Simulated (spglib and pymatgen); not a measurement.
ZnP₂: tetragonal, a = 5.0527 Å, b = 5.0527 Å, c = 18.4153 Å, α = 90.00°, β = 90.00°, γ = 90.00°.

Question: Compute d for (301) and (2 -1 2) and their interplanar angle.

Answer: d(301) = 1.677 Å, d(2 -1 2) = 2.195 Å, angle between normals 27.5°; both lie in the zone [1 -4 -3].

Question: Compute d for (3 -1 0) and (-2 1 3) and their interplanar angle.

Answer: d(3 -1 0) = 1.598 Å, d(-2 1 3) = 2.121 Å, angle between normals 158.3°; both lie in the zone [-3 -9 1].

Question: Compute d for (3 -2 0) and (3 -1 0) and their interplanar angle.

Answer: d(3 -2 0) = 1.401 Å, d(3 -1 0) = 1.598 Å, angle between normals 15.3°; both lie in the zone [001].

The structure is the DFT-relaxed one (GGA, GGA+U or r2SCAN) of Materials Project entry mp-11025. Analysis: spglib and pymatgen, 0.01 Å.
